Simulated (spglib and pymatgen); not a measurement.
Simulated powder pattern, Fe Kα, λ = 1.93735 Å (kinematic, ideal powder, no thermal factors, no anomalous dispersion; the 14 strongest lines at most, above 1 %, up to 2θ = 90°):

```json
[
 {"2θ (°)": "37.13", "I/Imax (%)": "99"},
 {"2θ (°)": "37.13", "I/Imax (%)": "100"},
 {"2θ (°)": "42.84", "I/Imax (%)": "7.6"},
 {"2θ (°)": "42.99", "I/Imax (%)": "7.6"},
 {"2θ (°)": "43.58", "I/Imax (%)": "7.4"},
 {"2θ (°)": "62.31", "I/Imax (%)": "38"},
 {"2θ (°)": "62.76", "I/Imax (%)": "37"},
 {"2θ (°)": "62.87", "I/Imax (%)": "19"},
 {"2θ (°)": "62.89", "I/Imax (%)": "18"},
 {"2θ (°)": "74.71", "I/Imax (%)": "25"},
 {"2θ (°)": "74.91", "I/Imax (%)": "13"},
 {"2θ (°)": "74.93", "I/Imax (%)": "13"},
 {"2θ (°)": "75.74", "I/Imax (%)": "12"},
 {"2θ (°)": "75.76", "I/Imax (%)": "12"}
]
```

Pick the candidate that matches the pattern.
(A) FeCu2GeS4, I-42m (No. 121), a = b = 5.3387 Å, c = 10.4674 Å, α = β = γ = 90.00°
(B) Cu2HgGeS4, Pmn2₁ (No. 31), a = 7.6781 Å, b = 6.5215 Å, c = 6.3082 Å, α = β = γ = 90.00°
(C) Cu4NiGe2S7, C2 (No. 5), a = 11.7031 Å, b = 5.3043 Å, c = 8.3477 Å, α = γ = 90.00°, β = 98.66°
(D) MnCu2GeS4, Pmn2₁ (No. 31), a = 7.5932 Å, b = 6.5045 Å, c = 6.2396 Å, α = β = γ = 90.00°

C, Cu4NiGe2S7, C2 (No. 5), a = 11.7031 Å, b = 5.3043 Å, c = 8.3477 Å, α = γ = 90.00°, β = 98.66°

Other candidates: Cu2HgGeS4, DFT-relaxed, Materials Project mp-557574; FeCu2GeS4, DFT-relaxed, Materials Project mp-22053; MnCu2GeS4, DFT-relaxed, Materials Project mp-20474.

Structure: Materials Project mp-1104755, relaxed with DFT. Worked out with spglib and pymatgen to 0.01 Å.
